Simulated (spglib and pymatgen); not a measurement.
## PrSnIr: a form to analyse

```cif
data_Ir3Pr3Sn3
_chemical_formula_sum 'Pr3 Sn3 Ir3'
_space_group_name_H-M_alt 'P-62m'
_space_group_IT_number 189
_space_group_name_Hall 'P -6 -2'
_cell_length_a 7.47472
_cell_length_b 7.47472
_cell_length_c 4.21344
_cell_angle_alpha 90.000
_cell_angle_beta 90.000
_cell_angle_gamma 120.000
loop_
_atom_site_label
_atom_site_type_symbol
_atom_site_symmetry_multiplicity
_atom_site_Wyckoff_symbol
_atom_site_fract_x
_atom_site_fract_y
_atom_site_fract_z
_atom_site_occupancy
Pr1 Pr 3 f 0.00000 0.58696 0.00000 1
Sn1 Sn 3 g 0.75125 0.75125 0.50000 1
Ir1 Ir 2 d 0.33333 0.66667 0.50000 1
Ir2 Ir 1 a 0.00000 0.00000 0.00000 1
```

Q: Which lines does a powder of this crystal give with Cu Kα radiation (λ = 1.54184 Å)?

A: Simulated powder pattern, Cu Kα, λ = 1.54184 Å (kinematic, ideal powder, no thermal factors, no anomalous dispersion; the 30 strongest lines at most, above 1 %, up to 2θ = 90°):

```
2θ (°)  I/Imax (%)         hkl
------  ----------  ----------
23.81           17  (1 1 -2 0)
25.22          9.9  (1 0 -1 1)
27.56          3.5  (2 0 -2 0)
32.01           68  (1 1 -2 1)
34.96          100  (2 0 -2 1)
36.73           31  (2 1 -3 0)
41.87           37  (3 0 -3 0)
42.74           41  (2 1 -3 1)
42.93           29      (0002)
48.73          9.3  (2 2 -4 0)
49.68          5.4  (1 1 -2 2)
50.86          6.3  (3 1 -4 0)
55.65           10  (3 1 -4 1)
57.75           16  (2 1 -3 2)
61.52           24  (3 0 -3 2)
66.15           11  (4 1 -5 0)
66.79           29  (3 2 -5 1)
66.93          7.4  (2 2 -4 2)
68.69          5.1  (3 1 -4 2)
70.28          7.1  (4 1 -5 1)
71.80          6.5  (1 1 -2 3)
73.50           12  (2 0 -2 3)
76.46          3.2  (3 3 -6 0)
77.06          7.5  (5 0 -5 1)
78.53          7.2  (2 1 -3 3)
82.02          5.8  (4 2 -6 1)
82.15           12  (4 1 -5 2)
86.92          6.5  (5 1 -6 1)
88.36          2.9  (3 1 -4 3)
88.68          3.3  (5 0 -5 2)
```

Coordinates from mp-1205817 of the Materials Project (computed, not measured). By spglib and pymatgen, symprec 0.01 Å.
